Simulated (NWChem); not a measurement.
# C₂H₆O₂Si; SMILES C1([SiH3])OCO1

```xyz
11

Si     0.1434     1.6874     0.0000
C     -0.6204    -0.0761     0.0000
O     -0.0996    -0.9126    -1.0278
C      0.4181    -1.7269     0.0000
O     -0.0996    -0.9126     1.0278
H     -0.3085     2.4209     1.2196
H      1.6284     1.5533     0.0000
H     -0.3085     2.4209    -1.2196
H     -1.7319    -0.0669     0.0000
H     -0.0052    -2.7525     0.0000
H      1.5256    -1.7799     0.0000
```
Atoms are numbered in this order, from 1.

Program: NWChem. Medium grid unless said otherwise, to which SCAN and Minnesota functionals are sensitive. Structure relaxed at the PBE0/def2-SVP level. B3LYP is NWChem's, with the RPA form of VWN correlation.

Q: Among these, which level gives the lowest value of “dipole (D)”?
A) PBE/def2-SVP
B) TPSSh/def2-SVP
C) M06-2X/def2-SVP
D) LDA (Slater exchange, VWN5)/def2-SVP

A: C, M06-2X/def2-SVP. Values: M06-2X/def2-SVP 0.13; TPSSh/def2-SVP 0.23; PBE/def2-SVP 0.29; LDA (Slater exchange, VWN5)/def2-SVP 0.29
